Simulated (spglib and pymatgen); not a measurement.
This cell was written in a non-standard basis with a shifted origin.

```
Ti2Te2P
1.0
   -1.82518    -1.05377    19.88891
   -1.82518     1.05377     9.94446
   -3.65036     2.10754    -9.94446
P Te Ti
1 2 2
Direct
  0.99761   0.52941   0.63734
  0.99761   0.07291   0.86559
  0.99761   0.98591   0.40909
  0.99761   0.28508   0.25950
  0.99761   0.77374   0.01517
```

### Question
Find the space group, the conventional cell and the occupied Wyckoff positions.

### Answer
Trigonal, point group -3m, Pearson symbol hR5; the primitive cell holds 5 atoms. Sites, in one of the equivalent choices of origin:

Space group R-3m, hexagonal axes (No. 166); a = 3.6504 Å, b = 3.6504 Å, c = 29.8334 Å, α = 90.00°, β = 90.00°, γ = 120.00°

```json
[
 {"atom": "Ti", "site": "6c", "symmetry": "3m", "x": "0.0000", "y": "0.0000", "z": "0.3778"},
 {"atom": "Te", "site": "6c", "symmetry": "3m", "x": "0.0000", "y": "0.0000", "z": "0.2283"},
 {"atom": "P", "site": "3a", "symmetry": "-3m", "x": "0.0000", "y": "0.0000", "z": "0.0000"}
]
```

The structure is the DFT-relaxed one (GGA, GGA+U or r2SCAN) of Materials Project entry mp-12527. Analysis: spglib and pymatgen, 0.01 Å.
